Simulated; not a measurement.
## Quick settings and what they miss: Te (P-1, 2 atoms in the cell)

Self-consistent single point.

```
Te
1.0
   -2.95779     3.87596     1.53516
    2.95779    -3.87596     1.53516
    2.95779     3.87596    -1.53516
Te
2
Direct
  0.00169   0.25209   0.75115
  0.99831   0.74791   0.24885
```

Method: LDA (PW92), PAW files made with PBE (plane waves).

Base settings: basis.ecutwfc = 30.9 Ry; kpoints.mp_grid.grid = 8 8 5; hamiltonian.xc = lda; hamiltonian.pseudopotentials = {kind: paw} (the program's default PAW files); scf.occupations.method = cold; scf.occupations.width = 0.0073 Ry.

Tight run (finer mesh or higher cutoff; not a proven limit): basis.ecutwfc: 30.9 Ry → 43.4 Ry; kpoints.mp_grid.grid: 8 8 5 → 11 11 7; scf.convergence.dr2_threshold: default (1e-07 eV) → 1e-09 eV. It gave Fermi level (on the code's own zero) 7.52 eV; pressure -2.37 GPa; largest force (vector length) 0.004 eV/Å.

Quick runs, as changes from the base:
- A: the base itself
- B: basis.ecutwfc: 30.9 Ry → 18.4 Ry; kpoints.mp_grid.grid: 8 8 5 → 6 6 6; hamiltonian.xc: lda → pbesol [PBEsol]
- C: basis.ecutwfc: 30.9 Ry → 21.7 Ry; kpoints.mp_grid.grid: 8 8 5 → 8 8 8; scf.occupations.method: cold → gaussian; scf.occupations.width: 0.0073 Ry → 0.0147 Ry
- D: basis.ecutwfc: 30.9 Ry → 21.7 Ry; kpoints.mp_grid.grid: 8 8 5 → 4 4 4; scf.occupations.method: cold → fermi_dirac; scf.occupations.width: 0.0073 Ry → 0.0147 Ry; scf.convergence.dr2_threshold: default (1e-07 eV) → 0.001 eV
- E: kpoints.mp_grid.grid: 8 8 5 → 4 4 4
- F: basis.ecutwfc: 30.9 Ry → 18.4 Ry; kpoints.mp_grid.grid: 8 8 5 → 3 3 3

Energies are extrapolated to zero smearing width, which holds to low order in the width alone.

Dashes: energy of B, another energy zero.

† marks runs with another functional, U, potentials or spin treatment: their distance from the tight run is not a convergence error alone.

The count of work is k-points × plane waves × bands × iterations; it is no time. 

Pressures in the table are the program's without its Pulay estimate, at a fixed set of plane waves; the tight run's value above holds the estimate.

The starting cell comes from a database of computed structures (which also holds hypothetical and non-ambient phases and stackings), without a prior relaxation at this level. Its atoms were displaced at random from the sites of space group no. 74.

```
run  energy less tight (meV/atom)  pressure less tight (GPa)  largest miss in a force vector (eV/Å)  count of work / tight
---  ----------------------------  -------------------------  -------------------------------------  ---------------------
A                            -2.3                       0.13                                  0.015                   0.20
B†                              –                     -23.31                                  0.020                  0.064
C                            63.5                      -2.70                                  0.013                   0.19
D                           123.4                      -2.27                                  0.006                  0.016
E                            69.6                      -0.04                                  0.022                  0.045
F                           349.9                     -25.10                                  0.012                 0.0080
```

Among the runs at the tight run's level, the energy misses run from 2.3 to 349.9 meV/atom.

Keys are those of the program.
